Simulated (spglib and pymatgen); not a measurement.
# ScMn2SbO6: one structure

```yaml
crystal:
  lattice:
    - [6.30059, 0.00000, 0.00000]
    - [-0.12716, 6.32626, 0.00000]
    - [-0.11817, -0.12318, 6.33251]
  atoms:
    - { symbol: Sc, position: [0.94040, 0.43640, 0.24920] }
    - { symbol: Sc, position: [0.25170, 0.94390, 0.43590] }
    - { symbol: Mn, position: [0.43870, 0.25160, 0.94770] }
    - { symbol: Mn, position: [0.05710, 0.56020, 0.75240] }
    - { symbol: Mn, position: [0.74900, 0.05480, 0.56510] }
    - { symbol: Mn, position: [0.56050, 0.74950, 0.05010] }
    - { symbol: Sb, position: [0.99920, 0.99870, 0.99790] }
    - { symbol: Sb, position: [0.49900, 0.49880, 0.49920] }
    - { symbol: O, position: [0.19500, 0.57890, 0.41760] }
    - { symbol: O, position: [0.41960, 0.19610, 0.56530] }
    - { symbol: O, position: [0.58950, 0.43010, 0.20160] }
    - { symbol: O, position: [0.80380, 0.42540, 0.56200] }
    - { symbol: O, position: [0.55830, 0.80360, 0.42720] }
    - { symbol: O, position: [0.42160, 0.56490, 0.79620] }
    - { symbol: O, position: [0.96670, 0.09590, 0.30550] }
    - { symbol: O, position: [0.29880, 0.95780, 0.10090] }
    - { symbol: O, position: [0.08450, 0.30470, 0.96960] }
    - { symbol: O, position: [0.05250, 0.91080, 0.69710] }
    - { symbol: O, position: [0.69970, 0.04040, 0.90940] }
    - { symbol: O, position: [0.91440, 0.69750, 0.05030] }
```

Problem. Give it as an XYZ file.

Solution. 
```xyz
20
Lattice="6.3006 0.0000 0.0000 -0.1272 6.3263 0.0000 -0.1182 -0.1232 6.3325" Properties=species:S:1:pos:R:3 pbc="T T T"
Sc     5.8401     2.7301     1.5781
Sc     1.4143     5.9177     2.7603
Mn     2.6201     1.4749     6.0013
Mn     0.1996     3.4513     4.7646
Mn     4.6454     0.2771     3.5785
Mn     3.4303     4.7354     0.3173
Sb     6.0506     6.1951     6.3192
Sb     3.0216     3.0940     3.1612
O      1.1057     3.6108     2.6445
O      2.5520     1.1709     3.5798
O      3.6357     2.6961     1.2766
O      4.9439     2.6220     3.5589
O      3.3650     5.0312     2.7052
O      2.4904     3.4756     5.0419
O      6.0425     0.5691     1.9346
O      1.7489     6.0469     0.6390
O      0.3791     1.8082     6.1400
O      0.1326     5.6761     4.4144
O      4.2959     0.1436     5.7588
O      5.6666     4.4064     0.3185
```

Coordinates from mp-1219325 of the Materials Project (computed, not measured). Analysis: spglib and pymatgen, 0.01 Å.
